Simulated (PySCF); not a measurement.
Computed IR spectrum (relative IR intensity) of a molecule C2H3BF2O. Geometry: PBE-D3(BJ)/def2-SVP. The values are those of a single conformer. Method: PBE-D3(BJ)/def2-SVP (PySCF 2.14.0). Harmonic, unscaled wavenumbers; measured fundamentals usually lie a few per cent lower.

ν (cm⁻¹): 622 (w), 865 (w), 928 (m), 1010 (vw), 1103 (w), 1118 (w), 1149 (w), 1158 (w), 1267 (w), 1356 (vw), 1417 (w), 1507 (vs), 2992 (w), 2998 (w), 3072 (w) (against the strongest line: vs over 80 %, s over 45 %, m over 15 %, w over 4 %, vw less)

Q: Pick the molecule that these values belong to.
(A) FB1OC[C@H]1F
(B) O=CB(F)CF
(C) O=CCB(F)F
(D) C=C(F)B(O)F

A: A, FB1OC[C@H]1F
